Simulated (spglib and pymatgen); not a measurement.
Given:

```
KGaI4
1.0
    8.32040     0.00000     0.00000
    0.00000     8.03756     0.00000
   -1.55098     0.00000    16.22362
K Ga I
4 4 16
Direct
  0.74185   0.00071   0.14006
  0.25815   0.99929   0.85994
  0.25815   0.50071   0.35994
  0.74185   0.49929   0.64006
  0.75566   0.85782   0.86085
  0.24434   0.14218   0.13915
  0.24434   0.35782   0.63915
  0.75566   0.64218   0.36085
  0.85995   0.35497   0.40981
  0.14005   0.64503   0.59019
  0.14005   0.85497   0.09019
  0.85995   0.14503   0.90981
  0.58226   0.89066   0.72230
  0.41774   0.10934   0.27770
  0.41774   0.39066   0.77770
  0.58226   0.60934   0.22230
  0.01479   0.15198   0.65997
  0.98521   0.84802   0.34003
  0.98521   0.65198   0.84003
  0.01479   0.34802   0.15997
  0.57873   0.73902   0.96814
  0.42127   0.26098   0.03186
  0.42127   0.23902   0.53186
  0.57873   0.76098   0.46814
```

### Question
What is the symmetry of this crystal? Give space group, standard cell and sites.

### Answer
Monoclinic, point group 2/m, Pearson symbol mP24; the primitive cell holds 24 atoms. Sites, in one of the equivalent choices of origin:

Space group P2₁/c (No. 14); a = 8.3204 Å, b = 8.0376 Å, c = 16.2976 Å, α = γ = 90.00°, β = 95.46°

```json
[
 {"atom": "K", "site": "4e", "symmetry": "1", "x": "0.7419", "y": "0.0007", "z": "0.1401"},
 {"atom": "Ga", "site": "4e", "symmetry": "1", "x": "0.2443", "y": "0.1422", "z": "0.1391"},
 {"atom": "I", "site": "4e", "symmetry": "1", "x": "0.1401", "y": "0.8550", "z": "0.0902"},
 {"atom": "I", "site": "4e", "symmetry": "1", "x": "0.4177", "y": "0.1093", "z": "0.2777"},
 {"atom": "I", "site": "4e", "symmetry": "1", "x": "0.0148", "y": "0.3480", "z": "0.1600"},
 {"atom": "I", "site": "4e", "symmetry": "1", "x": "0.4213", "y": "0.2610", "z": "0.0319"}
]
```

Coordinates from mp-29402 of the Materials Project (computed, not measured). Worked out with spglib and pymatgen to 0.01 Å.
